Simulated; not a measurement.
# Lattice constants (Å) in related cells

A. YB6 (Pm-3m)
B. LaB6 (Pm-3m)

Computed with an electronic-structure code (plane waves, PAW), its PAW set soft_1. Each column's cells are at rest at that level. No structure search was made; lower ones may exist. Distinct lengths of the conventional cell; for sheets those of the run's cell.

```json
[
 {"system": "A", "PBE": "4.097"},
 {"system": "B", "PBE": "4.154"}
]
```

With PBE the first length of B exceeds that of A by 0.057 Å.

The program is a quantum-chemistry and plane-wave code.
